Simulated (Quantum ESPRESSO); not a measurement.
## A short convergence ladder for BaF2 (Fm-3m, 3 atoms in the cell)

```
CELL_PARAMETERS angstrom
     -3.09070     0.00000     3.09070
      0.00000     3.09070     3.09070
     -3.09070     3.09070     0.00000
ATOMIC_POSITIONS crystal
  Ba 0.00000 0.00000 0.00000
  F  0.25000 0.25000 0.25000
  F  0.75000 0.75000 0.75000
```

Base method: PBE, PSlibrary ultrasoft (PBE, semicore) pseudopotentials (plane waves; Quantum ESPRESSO).

Base settings: ecutwfc = 55 Ry; ecutrho = 330 Ry; occupations = smearing; smearing = fd; degauss = 0.000734986 Ry; potentials = {Ba: Ba.pbe-spn-rrkjus_psl.1.0.0.UPF, F: F.pbe-n-rrkjus_psl.1.0.0.UPF}; K_POINTS = automatic 3 3 3 0 0 0; conv_thr = 1e-11 Ry; mixing_beta = 0.4.

Core times come from one kind of shared machine, to one figure; runs under 30 s give none.

**Zone-centre phonons against the cutoff**

In this ladder: occupations = fixed; smearing = default; degauss = default; nbnd = 20; ph.x.tr2_ph = 1e-14; ph.x.fildyn = dyn.G; ph.x.epsil = true; dynmat.x.fildyn = dyn.G; dynmat.x.asr = simple. Moved along: ecutrho.

The mesh stays at the base's, so the ladder's end is converged at best in this setting alone.

Frequencies are those of the unrelaxed cell, without the LO-TO term of polar crystals.

```csv
ecutwfc,highest zone-centre frequency (cm⁻¹),largest Born charge (mean of the diagonal) (e),mean ε∞,core time / last (rough)
28 Ry,234.4,2.376,2.347,0.2
38 Ry,247.6,2.540,2.361,0.4
55 Ry,247.2,2.595,2.363,0.4
82 Ry,248.0,2.589,2.362,1
```

Coarsest ecutwfc that holds the largest Born charge (mean of the diagonal) within 0.02 e of the last step, with all finer ones: 55 Ry, at about 0.4 of the last step's time; the step before is off by 0.049 e.

Coarsest ecutwfc that holds the highest zone-centre frequency within 10 cm⁻¹ of the last step, with all finer ones: 38 Ry, at about 0.4 of the last step's time; the step before is off by 14 cm⁻¹.

Coarsest ecutwfc that holds the mean ε∞ within 0.01 of the last step, with all finer ones: 38 Ry, at about 0.4 of the last step's time; the step before is off by 0.015.

On the base run: the starting cell has typed, rounded lattice constants, without a prior relaxation at this level. Its lattice was rescaled by up to half a per cent.
